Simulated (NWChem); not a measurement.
Molecule: C$_{4}$H$_{3}$N$_{2}$, doublet; SMILES [c]1cncnc1

```xyz
9

C      0.0000     0.0000     1.3650
C      1.2021     0.0000     0.6901
N      1.2008     0.0000    -0.6579
C      0.0000     0.0000    -1.2455
N     -1.2008     0.0000    -0.6579
C     -1.2021     0.0000     0.6901
H      2.1700     0.0000     1.1859
H      0.0000     0.0000    -2.3339
H     -2.1700     0.0000     1.1859
```
Atoms are numbered in this order, from 1.

All runs: NWChem. Spin-unrestricted. In the optimisation the excess spin sits in a1 (C2v, its own frame). Coordinates come from a B3LYP/6-31G* (spherical d), spin-unrestricted optimisation. No stability test was run on the SCF state. Level: B3LYP/def2-SVP with SMD (1 M gas to 1 M solution), gas-phase geometry. Reactions with the solvent are ignored.

For solvent water:

```
Item                                         Value
-------------------------------------------  -----
solvation free energy (kcal/mol)              -5.0
cavity-dispersion-structure term (kcal/mol)    0.0
dipole in solution (D)                        1.59
```

Question: How do the values read with solvent diethyl ether instead?

Answer: 
| Quantity | Result |
|---|---|
| solvation free energy (kcal/mol) | -6.0 |
| cavity-dispersion-structure term (kcal/mol) | -2.3 |
| dipole in solution (D) | 1.46 |
